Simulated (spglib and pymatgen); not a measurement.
# Eu5Sn3H: one structure

The cell below is in an arbitrary setting: basis, origin, orientation and order of atoms are not standard.

```
CELL_PARAMETERS angstrom
      8.00365     5.31074    -1.17018
      7.14202    -3.42796     2.89484
      7.92802     7.58778   -10.57449
ATOMIC_POSITIONS crystal
  Eu 0.56403 0.44158 0.94339
  Eu 0.56403 0.44158 0.24599
  Eu 0.90627 0.44158 0.27227
  Eu 0.90627 0.77046 0.77227
  Eu 0.56403 0.11270 0.74599
  Eu 0.56403 0.11270 0.44339
  Eu 0.23515 0.94158 0.25913
  Eu 0.90627 0.44158 0.57487
  Eu 0.90627 0.77046 0.07487
  Eu 0.23515 0.94158 0.75913
  H  0.23515 0.44158 0.00913
  H  0.23515 0.44158 0.50913
  Sn 0.23515 0.94158 0.50913
  Sn 0.98857 0.44158 0.88242
  Sn 0.98857 0.68816 0.38242
  Sn 0.48173 0.19500 0.13584
  Sn 0.23515 0.94158 0.00913
  Sn 0.48173 0.44158 0.63584
```

Q: Determine the space group and list the independent atoms.

A: Tetragonal, point group 4/mmm, Pearson symbol tI36; the primitive cell holds 18 atoms. Sites, in one of the equivalent choices of origin:

Space group I4/mcm (No. 140); a = 8.4344 Å, b = 8.4344 Å, c = 15.2397 Å, α = 90.00°, β = 90.00°, γ = 90.00°

```tsv
atom	site	symmetry	x	y	z
Eu	4c	4/m..	0.0000	0.0000	0.0000
Eu	16l	..m	0.3356	0.1644	0.1513
Sn	4a	422	0.0000	0.0000	0.2500
Sn	8h	m.2m	0.1233	0.3767	0.0000
H	4b	-42m	0.0000	0.5000	0.2500
```

The structure is the DFT-relaxed one (GGA, GGA+U or r2SCAN) of Materials Project entry mp-1188090. Analysis: spglib and pymatgen, 0.01 Å.
